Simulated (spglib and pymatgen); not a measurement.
## SrPt₂: one structure

The cell below is in an arbitrary setting: basis, origin, orientation and order of atoms are not standard.

```
SrPt2
1.0
   -3.91528    -3.91528    -7.83055
    3.91528     3.91528     0.00000
    3.91528     0.00000     3.91528
Pt Sr
4 2
Direct
  0.94310   0.11012   0.23828
  0.94310   0.61012   0.73828
  0.44310   0.61012   0.73828
  0.94310   0.61012   0.23828
  0.31810   0.23512   0.23828
  0.56810   0.98512   0.23828
```

### Question
Find the space group, the conventional cell and the occupied Wyckoff positions.

### Answer
Cubic, point group m-3m, Pearson symbol cF24, cubic Laves (MgCu2 type) structure; the primitive cell holds 6 atoms. Sites, in one of the equivalent choices of origin:

Space group Fd-3m, origin choice 1 (No. 227); a = 7.831 Å, b = 7.831 Å, c = 7.831 Å, α = 90.00°, β = 90.00°, γ = 90.00°

| atom | site | symmetry | x | y | z |
|---|---|---|---|---|---|
| Sr | 8b | -43m | 0.5000 | 0.5000 | 0.5000 |
| Pt | 16c | .-3m | 0.1250 | 0.1250 | 0.1250 |

Structure: Materials Project mp-1349, relaxed with DFT. (spglib and pymatgen; tolerance 0.01 Å.)
